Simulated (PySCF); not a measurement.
Gas-phase reaction: SiH₄ + Cl + N₂H₂ ⇌ SiH₂ClNH₂ + NH₂

Energies from PySCF, thermal terms from the rigid-rotor harmonic-oscillator model, ideal gas at 1 bar. † marks an energy on the PBE0/def2-TZVP geometry and frequencies. MP2 freezes the core. Open shells (unrestricted): Cl (multiplicity 2), NH₂ (multiplicity 2); the rest are closed-shell singlets. Spin-orbit splitting is ignored; it lowers the true energy and changes the entropy of Cl. B3LYP is the form with VWN-RPA correlation. SiH₂ClNH₂: computed as isolated molecules; such fragments, hydroxides, amides, oligomers or adducts are transient or little studied in the gas. MP2 isn't extrapolated to the basis-set limit.

| level | ΔH°(298 K), kJ |
|---|---|
| B3LYP/def2-TZVP† | … |
| MP2/def2-SVP† | -357 |
| MP2/def2-TZVPP† | -420 |
| PBE0/def2-QZVP† | … |
| LDA/def2-TZVP† | -434 |

### Question
Fill in the missing entries.

### Answer

- B3LYP/def2-TZVP†, ΔH°(298 K), kJ: -384
- PBE0/def2-QZVP†, ΔH°(298 K), kJ: -421
